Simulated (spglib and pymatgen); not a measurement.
Space group C2/m (No. 12); a = 8.437 Å, b = 8.635 Å, c = 10.675 Å, α = 90.00°, β = 101.61°, γ = 90.00°

| atom | site | symmetry | x | y | z |
|---|---|---|---|---|---|
| Ce | 8j | 1 | 0.0849 | 0.2487 | 0.3364 |
| Al | 4i | m | 0.3004 | 0.5000 | 0.1986 |
| Ge | 4i | m | 0.1472 | 0.0000 | 0.5622 |
| Ge | 4i | m | 0.3614 | 0.0000 | 0.4155 |
| Ge | 8j | 1 | 0.2796 | 0.2146 | 0.1161 |
| Ge | 4i | m | 0.0673 | 0.0000 | 0.1161 |
| Ge | 4i | m | 0.4918 | 0.0000 | 0.1164 |

Task: Decompose the zone-centre vibrations into irreducible representations and say which are IR or Raman active.

Result: Point group 2/m, 18 atoms in the primitive cell, 54 modes. Γ = 16Ag + 11Bg + 11Au + 16Bu. Acoustic: Au + 2Bu. IR active: 10Au + 14Bu. Raman active: 16Ag + 11Bg. Silent: none. (Labels as in phonopy's character tables, standard setting.)

Structure: Materials Project mp-1105912, relaxed with DFT. By spglib and pymatgen, symprec 0.01 Å.
